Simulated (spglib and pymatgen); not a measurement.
Simulated powder pattern, Fe Kα, λ = 1.93735 Å (kinematic, ideal powder, no thermal factors, no anomalous dispersion; the 14 strongest lines at most, above 1 %, up to 2θ = 90°):

| 2θ (°) | I/Imax (%) |
|---|---|
| 6.85 | 17 |
| 13.73 | 56 |
| 20.66 | 8.3 |
| 42.76 | 17 |
| 42.96 | 17 |
| 43.75 | 10 |
| 49.03 | 87 |
| 49.47 | 38 |
| 50.28 | 100 |
| 53.07 | 11 |
| 54.59 | 10.0 |
| 65.32 | 8.6 |
| 69.46 | 12 |
| 78.16 | 42 |

Pick the candidate that matches the pattern.
A) Ti2GaC, P6₃/mmc (No. 194), a = b = 3.0705 Å, c = 13.3367 Å, α = β = 90.00°, γ = 120.00°
B) Ti3InC, Pm-3m (No. 221), a = b = c = 4.2356 Å, α = β = γ = 90.00°
C) Ti5Al2C3, R-3m, hexagonal axes (No. 166), a = b = 3.0731 Å, c = 48.6188 Å, α = β = 90.00°, γ = 120.00°
D) Ti2AlC, P6₃/mmc (No. 194), a = b = 3.0574 Å, c = 13.6860 Å, α = β = 90.00°, γ = 120.00°

C, Ti5Al2C3, R-3m, hexagonal axes (No. 166), a = b = 3.0731 Å, c = 48.6188 Å, α = β = 90.00°, γ = 120.00°

Other candidates: Ti2GaC, DFT-relaxed, Materials Project mp-12537; Ti3InC, DFT-relaxed, Materials Project mp-20325; Ti2AlC, DFT-relaxed, Materials Project mp-12990.

Structure: Materials Project mp-1079706, relaxed with DFT. Worked out with spglib and pymatgen to 0.01 Å.
